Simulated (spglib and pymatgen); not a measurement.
# SiP2 in Pbam

Space group Pbam (No. 55); a = 10.1946 Å, b = 14.9840 Å, c = 3.4407 Å, α = β = γ = 90.00°

| atom | site | symmetry | x | y | z |
|---|---|---|---|---|---|
| Si | 4g | ..m | 0.4112 | 0.1600 | 0.0000 |
| Si | 4h | ..m | 0.1945 | 0.2678 | 0.5000 |
| P | 4g | ..m | 0.3284 | 0.2994 | 0.0000 |
| P | 4g | ..m | 0.2405 | 0.0627 | 0.0000 |
| P | 4h | ..m | 0.1255 | 0.1198 | 0.5000 |
| P | 4h | ..m | 0.0409 | 0.3765 | 0.5000 |

All P atoms are moved by 0.15 Å along [100], the rest is kept.

Problem. Give the symmetry of the changed crystal and its independent sites.

Solution. Orthorhombic, point group mm2 (order 4, from 8), Pearson symbol oP24. Geometry alone; nothing is said of energy. Sites in one of the equivalent settings:

Space group Pmc2₁ (No. 26); a = 3.441 Å, b = 14.984 Å, c = 10.195 Å, α = β = γ = 90.00°

| atom | site | symmetry | x | y | z |
|---|---|---|---|---|---|
| Si | 2a | m.. | 0.0000 | 0.0900 | 0.0888 |
| Si | 2a | m.. | 0.0000 | 0.5900 | 0.4112 |
| Si | 2b | m.. | 0.5000 | 0.0178 | 0.8055 |
| Si | 2b | m.. | 0.5000 | 0.4822 | 0.1945 |
| P | 2a | m.. | 0.0000 | 0.0494 | 0.6863 |
| P | 2a | m.. | 0.0000 | 0.4506 | 0.3432 |
| P | 2a | m.. | 0.0000 | 0.1873 | 0.2742 |
| P | 2a | m.. | 0.0000 | 0.6873 | 0.2552 |
| P | 2b | m.. | 0.5000 | 0.1302 | 0.3892 |
| P | 2b | m.. | 0.5000 | 0.6302 | 0.1402 |
| P | 2b | m.. | 0.5000 | 0.1265 | 0.9739 |
| P | 2b | m.. | 0.5000 | 0.3735 | 0.0556 |

Structure: Materials Project mp-9996, relaxed with DFT. Analysis: spglib and pymatgen, 0.01 Å.
